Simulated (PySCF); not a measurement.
Gas-phase reaction: 5 H + N + 2 AlCl → AlCl2NH2 + AlH3

Method: PySCF energies (xtb for GFN2) plus ideal-gas RRHO corrections (1 bar). † marks an energy on the PBE0/def2-TZVP geometry and frequencies; other levels use their own. MP2 freezes the core. 6-31G* has spherical d functions here. Open shells (unrestricted): H (multiplicity 2), N (multiplicity 4); the rest are closed-shell singlets. GFN2 has no spin-polarisation term. AlCl2NH2, AlH3: computed as isolated molecules; such fragments, hydroxides, amides, oligomers or adducts are transient or little studied in the gas. MP2 isn't extrapolated to the basis-set limit; its ΔH°(298 K) is -1689.2 kJ in def2-SVP and -1771.5 kJ in def2-TZVPP. The harmonic model lacks anharmonicity and excited electronic states, which grow with temperature; levels with a mode under 35 cm⁻¹ are left out.

ΔH° and ΔS° at 298 K: BLYP/def2-TZVP† -1774 kJ, -652 J/K; GFN2-xTB -2606 kJ, -645 J/K; HF/6-31G* -1248 kJ, -657 J/K; M06-2X/def2-TZVP† -1779 kJ, -652 J/K; MP2/def2-SVP† -1689 kJ, -652 J/K.

### Question
With the heat capacities included, give log10 K (1 bar) at 500, 1400, 1800, 2000, 2500 K from BLYP/def2-TZVP†, GFN2-xTB, HF/6-31G*, M06-2X/def2-TZVP†, MP2/def2-SVP†.

### Answer
```
T (K)  BLYP/def2-TZVP†  GFN2-xTB  HF/6-31G*  M06-2X/def2-TZVP†  MP2/def2-SVP†
-----  ---------------  --------  ---------  -----------------  -------------
500              150.9     238.3       95.7              151.5          142.0
1400              30.4      62.0       10.5               30.6           27.3
1800              15.5      40.2       -0.2               15.6           13.0
2000              10.3      32.6       -3.9               10.4            8.0
2500               0.8      18.8      -10.6                0.9           -0.9
```
